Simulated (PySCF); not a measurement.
A structure optimised at PBE0-D3(BJ)/def2-TZVP, used in a PySCF frequency run:

```xyz
6

B     -0.5764    -1.1026     0.0000
H     -1.7576    -1.2711     0.0000
O      0.2264    -2.1852     0.0000
H      1.1677    -1.9942     0.0000
Se     0.0061     0.7578     0.0000
H      1.4539     0.4933     0.0000
```

Problem. Write its SMILES, formula and point group.

Solution. OB[SeH], BH₃OSe, Cs

Problem. What are its rotational constants (standard atomic weights)?

Solution. 45.868, 3.6143, 3.3503 GHz
